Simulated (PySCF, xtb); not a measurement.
trifluoroiodomethane (CF3I), SMILES FC(F)(F)I. Atoms are numbered in the order given.

```xyz
5

F      1.0728    -0.6194    -1.6433
C      0.0000     0.0000    -1.1914
F      0.0000     1.2387    -1.6433
F     -1.0728    -0.6194    -1.6433
I      0.0000     0.0000     0.9720
```

Geometry: PBE0-D3(BJ)/def2-SVP. The def2 effective core potentials stand for the cores of I; spin–orbit coupling is left out.

The numbers are results of PySCF with IEF-PCM-PBE0/def2-SVP, not measurements.

The values are the electrostatic part of the solvation free energy, E(continuum) − E(gas) at the gas-phase geometry, in a cavity of scaled van der Waals radii (PySCF's table); cavitation and dispersion terms are not included. In vacuum the orbital gap is 6.42 eV. The dipole moment in vacuum is 0.58 D.

Computed values in water (ε = 78.36), 2-propanol (ε = 19.26), n-hexane (ε = 1.88):
```
solvent         ε  ΔG(elec) (kcal/mol)  dipole (D)  gap (eV)
----------  -----  -------------------  ----------  --------
water       78.36                 -1.2        0.75      6.51
2-propanol  19.26                 -1.1        0.74      6.50
n-hexane     1.88                 -0.4        0.64      6.45
```

For comparison, GFN2-xTB/ALPB(water) (xtb, at the GFN2-xTB geometry, all terms of that model) gives 0.9 kcal/mol.
